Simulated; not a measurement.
Output of an unnamed-code run (abridged):

```
WARN basis.ecutwfc = 420 eV, the default
WARN dft: RAYON_NUM_THREADS=1 ignored (pool sized by the plan → 1); use --threads N
Pseudopotentials: kind: paw
Pseudopotential: Sb, paw, valence charge 15
Pseudopotential: Pt, paw, valence charge 18
Crystal: 12 atoms, lattice volume = 630.729 Å³
Basis set: ecut = 420 eV, 12369 PW (Γ), exchange–correlation on 90×90×216 points (8 copies of the dense FFT grid, shifted against one another)
Bands: 116, of which v1, the nominal top of the filled ones, is band 96 counted from 1 (95 counted from 0)
Symmetry: 2 space group operations
Space group: Pc (ITA 7), of the structure as read, at distance tolerance 8.6e-5 Å
k-points: 4 of 9 (time reversal used)
Initial density: superposition of atomic densities (neutral atoms: chi_scale 0, normalization atom)
Initial wavefunctions: pseudopotential atomic-orbital guess
Eigensolver: davidson
Functional: x = pbe(κ = 0.804, μ = 0.2195149727645171), c = pbe(β = 0.06672455060314922)
SCF iter   1: F=—  HF=-101974.425676 eV  |F-HF|=—  |Δ(HF+E_count)|=         —  Δρ=2.95e-2  dr2=6.18e0  ethr=3.10e-3  ⟨swp⟩=8.0  Hψ=1925  notcnv=0  defer=4
all-band conjugate gradients solve this SCF's bands
preconditioner: auto → LDOS
SCF iter   2: F=—  HF=-101974.350962 eV  |F-HF|=—  |Δ(HF+E_count)|=   7.47e-2  S|Δr|=    0.00e0  Δρ=2.28e-2  dr2=5.31e0  ethr=3.10e-3  ⟨swp⟩=3.0  Hψ=992  notcnv=0  defer=41
SCF iter   3: F=—  HF=-101973.165636 eV  |F-HF|=—  |Δ(HF+E_count)|=    1.19e0  S|Δr|=    0.00e0  Δρ=3.02e-3  dr2=1.08e-1  ethr=2.77e-3  ⟨swp⟩=2.5  Hψ=593  notcnv=0  defer=41
SCF iter   4: F=—  HF=-101973.151664 eV  |F-HF|=—  |Δ(HF+E_count)|=   1.40e-2  S|Δr|=    0.00e0  Δρ=1.08e-3  dr2=1.33e-2  ethr=5.60e-5  ⟨swp⟩=2.0  Hψ=880  notcnv=0  defer=41
SCF iter   5: F=—  HF=-101973.150048 eV  |F-HF|=—  |Δ(HF+E_count)|=   1.62e-3  S|Δr|=    0.00e0  Δρ=3.16e-4  dr2=1.16e-3  ethr=6.94e-6  ⟨swp⟩=3.0  Hψ=904  notcnv=0  defer=41
SCF iter   6: F=—  HF=-101973.150177 eV  |F-HF|=—  |Δ(HF+E_count)|=   1.30e-4  S|Δr|=    0.00e0  Δρ=1.29e-4  dr2=2.74e-4  ethr=6.06e-7  ⟨swp⟩=2.5  Hψ=710  notcnv=0  defer=41
SCF iter   7: F=—  HF=-101973.150163 eV  |F-HF|=—  |Δ(HF+E_count)|=   1.45e-5  S|Δr|=    0.00e0  Δρ=3.91e-5  dr2=3.34e-5  ethr=1.43e-7  ⟨swp⟩=2.0  Hψ=720  notcnv=0  defer=41
SCF iter   8: F=—  HF=-101973.150212 eV  |F-HF|=—  |Δ(HF+E_count)|=   4.91e-5  S|Δr|=    0.00e0  Δρ=1.21e-5  dr2=2.05e-6  ethr=1.74e-8  ⟨swp⟩=2.0  Hψ=572  notcnv=0  defer=41
SCF iter   9: F=—  HF=-101973.150212 eV  |F-HF|=—  |Δ(HF+E_count)|=   2.87e-7  S|Δr|=    0.00e0  Δρ=4.51e-6  dr2=3.02e-7  ethr=1.07e-9  ⟨swp⟩=3.0  Hψ=949  notcnv=0  defer=41
SCF iter  10: F=-101973.150212 eV  HF=-101973.150212 eV  |F-HF|=6.34e-9  |Δ(HF+E_count)|=   4.57e-8  S|Δr|=    0.00e0  Δρ=1.42e-6  dr2=1.69e-8  ethr=5.21e-11  ⟨swp⟩=16.8  Hψ=2285  notcnv=0
SCF 1 converged in 10 iterations: F = -101973.150212 eV  dr2 = 1.69e-8
SCF converged after 10 iterations
Stability not checked (fill_not_monotonic)
Free energy (F): -101973.150212 eV
Harris-Foulkes:  -101973.150212 eV  (|F-HF|=6.34e-9)
Internal energy: -101973.170520 eV  (E = F + TS)
E sigma→0 (E₀):  -101973.156981 eV
Entropy (-TS):   0.020307 eV (1.692 meV/atom)
Fermi energy:    3.644183 eV
Step filling:    the computed levels leave a gap of 0.0641 eV = 0.5 smearing widths
--- Per-component energies (eV) ---
  E_band       = -4012.646382
  E_kinetic    = 3692.916562
  E_local      = -91533.257559  (includes V_loc(G=0)·N_el)
  E_nonlocal   = 3935.479170
  E_hartree    = 42915.466082
  E_xc         = -1716.039480
  E_vxc        = -1805.741078  (∫ρ·V_xc dr)
  E_paw        = -74288.560295  (= ΣΔE_a)
  E_vpaw       = -4132.977419  (= ΣTr[D̂ρ^β])
  E_aug_tail   = 0.005662  (compensation charges beyond the density's cutoff)
  E_ewald      = 15020.819338
  E_smearing   = 0.020307  (= −TS)
  E_closure    = -0.000000  (closes the sum)
  Σ components = -101973.150212   (vs F -101973.150212, Δ=0.00e0)
--- Forces (eV/Å), atoms counted from 1 ---
  atom   1  Sb    -0.34830008    -0.16158916    -1.13227210
  atom   2  Sb     0.00519904     0.14506078     1.01465281
  atom   3  Sb    -0.62178197     0.32147820     0.01234003
  atom   4  Sb    -0.37716876    -0.12914795     1.12903229
  atom   5  Sb     0.37716876    -0.12914795     1.12903229
  atom   6  Sb     0.62178197     0.32147820     0.01234003
  atom   7  Sb    -0.00519904     0.14506078     1.01465281
  atom   8  Sb     0.34830008    -0.16158916    -1.13227210
  atom   9  Pt    -0.31260231     0.06103343    -1.23593250
  atom  10  Pt    -0.09036699    -0.23683418     0.21217952
  atom  11  Pt     0.09036699    -0.23683418     0.21217952
  atom  12  Pt     0.31260231     0.06103343    -1.23593250
  max |Σ_I F_I| component: 2.25e-6 eV/Å
--- Stress (GPa, compression-positive) ---
        0.793307       0.000000       0.000000
        0.000000       0.947066      -0.331460
        0.000000      -0.331460       0.230960
  P = ⅓ Tr σ = 0.6571 GPa (6.571 kbar)
  The stress holds the Pulay correction. Without it, at fixed plane waves, as pw.x and ABINIT print it: P = 0.6419 GPa
--- Band table (eV) ---
  k-point 0: bands = ["-95.3045", "-95.3045", "-94.1066", "-94.1066", "-49.5542", "-49.5539", "-49.5120", "-49.5120", "-49.3726", "-49.3726", "-48.3699", "-48.3698", "-48.3105", "-48.3104", "-48.2438", "-48.2438", "-25.5852", "-25.5792", "-25.5414", [...]
  k-point 1: bands = ["-95.3045", "-95.3045", "-94.1066", "-94.1066", "-49.5541", "-49.5540", "-49.5120", "-49.5120", "-49.3726", "-49.3726", "-48.3698", "-48.3698", "-48.3105", "-48.3105", "-48.2438", "-48.2438", "-25.5829", "-25.5802", "-25.5416", [...]
  k-point 2: bands = ["-95.3045", "-95.3045", "-94.1066", "-94.1066", "-49.5541", "-49.5540", "-49.5120", "-49.5120", "-49.3726", "-49.3726", "-48.3698", "-48.3698", "-48.3105", "-48.3104", "-48.2438", "-48.2437", "-25.5836", "-25.5795", "-25.5417", [...]
  k-point 3: bands = ["-95.3045", "-95.3045", "-94.1066", "-94.1066", "-49.5541", "-49.5540", "-49.5120", "-49.5120", "-49.3726", "-49.3726", "-48.3698", "-48.3698", "-48.3105", "-48.3104", "-48.2438", "-48.2437", "-25.5816", "-25.5798", "-25.5419", [...]
```

The structure:

```
CELL_PARAMETERS angstrom
      6.34053     0.00000     0.00000
      0.00000     6.34053     0.00000
      0.00000     0.00000    15.68890
ATOMIC_POSITIONS crystal
  Sb 0.12475 0.87525 0.42247
  Sb 0.87525 0.12475 0.52584
  Sb 0.87525 0.37525 0.31870
  Sb 0.12475 0.62475 0.62962
  Sb 0.37525 0.12475 0.62962
  Sb 0.62475 0.87525 0.31870
  Sb 0.62475 0.62475 0.52584
  Sb 0.37525 0.37525 0.42247
  Pt 0.50000 0.50000 0.68130
  Pt 0.50000 0.00000 0.47416
  Pt 0.00000 0.50000 0.47416
  Pt 0.00000 0.00000 0.68130
```

Problem. What input produced this log?

Solution. Other spellings and defaults could give the same log, and not every line can be read from it. The input that was run (DFT, PBE, plane waves, PAW files):

Input for the unnamed code:
```yaml
crystal:
  lattice:
    - [6.340526, 0.000000, 0.000000]
    - [0.000000, 6.340526, 0.000000]
    - [0.000000, 0.000000, 15.688900]
  atoms:
    - { symbol: Sb, position: [0.124750, 0.875250, 0.422471] }
    - { symbol: Sb, position: [0.875250, 0.124750, 0.525837] }
    - { symbol: Sb, position: [0.875250, 0.375250, 0.318697] }
    - { symbol: Sb, position: [0.124750, 0.624750, 0.629617] }
    - { symbol: Sb, position: [0.375250, 0.124750, 0.629617] }
    - { symbol: Sb, position: [0.624750, 0.875250, 0.318697] }
    - { symbol: Sb, position: [0.624750, 0.624750, 0.525837] }
    - { symbol: Sb, position: [0.375250, 0.375250, 0.422471] }
    - { symbol: Pt, position: [0.500000, 0.500000, 0.681303] }
    - { symbol: Pt, position: [0.500000, 0.000000, 0.474157] }
    - { symbol: Pt, position: [0.000000, 0.500000, 0.474157] }
    - { symbol: Pt, position: [0.000000, 0.000000, 0.681303] }
kpoints:
  mp_grid:
    grid: [3, 3, 1]
hamiltonian:
  xc: pbe
  pseudopotentials:
    paw: { folder: ./paw }
    kind: paw
scf:
  occupations:
    method: cold
    width: 0.136
output:
  forces: true
  eigenvalues: true
  stress: true
```

The starting cell comes from a database of computed structures (which also holds hypothetical and non-ambient phases and stackings), without a prior relaxation at this level. The slab is cut from that crystal, and its faces are unrelaxed. Its lattice was rescaled in the plane by a random factor within 2.5 % of one. Spin-orbit coupling is off. Spin polarisation is off. The two faces of this cut differ, and no dipole correction was used. Forces in this geometry exceed 1 eV/Å.

The unnamed code is a first-principles code.
